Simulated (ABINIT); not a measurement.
An input for ABINIT 10.8.3 (AlN (F-43m)):

```
acell 3*1.0 Angstrom
rprim 
  -0.000000000000 2.183993559600 2.183993559600
  2.183993559600 -0.000000000000 2.183993559600
  2.183993559600 2.183993559600 -0.000000000000
ntypat 2
znucl 13 7
natom 2
typat 1 2
xred 
  0.000000000000 0.000000000000 0.000000000000
  0.750000000000 0.750000000000 0.750000000000
pp_dirpath "pseudos"
pseudos "Al.upf, N.upf"
ecut 36
ngkpt 6 6 6
nshiftk 1
shiftk 0 0 0
kptopt 1
chksymbreak 0
istwfk *1
occopt 1
irdwfk 1
optdriver 3
nband 108
ecuteps 7.48
inclvkb 2
awtr 1
symchi 1
indata_prefix "in"
outdata_prefix "out"
tmpdata_prefix "tmp"
```

```sh
OMP_NUM_THREADS=1 mpirun -n 8 abinit run.abi > log
```

Estimate wall time and host memory on 8 MPI ranks of Arm Neoverse V2, shared host.

It took 19 s; on shared hardware allow 9.6 s to 38 s. Peak host memory was 1.1 GiB.

[Paths, hosts, dates, memory and timing lines, banners, echoed tables and standing remarks are left out of the program output.]

[Logs are printed without paths, hosts, clocks, repeated set-up lines and the standing remarks that a program may print on its own settings, such as how far it seeks lower states.]

[Runs of the session that timed out or met a known fault of the program may be left out.]

[Hosts, paths, dates, database ids (printed as entryN), source tags and the programs' standing remarks are cut or masked in the printed files.]

[G0W0 gaps are taken among the corrected bands and points alone; a level outside them can change the order at an edge.]

[Where the unnamed code stands beside ABINIT at settings called matched, ABINIT's density can come from a denser mesh and the files from another edition; pairs whose starting gaps differed by over 0.03 eV were left out, so agreement reads better than it is.]
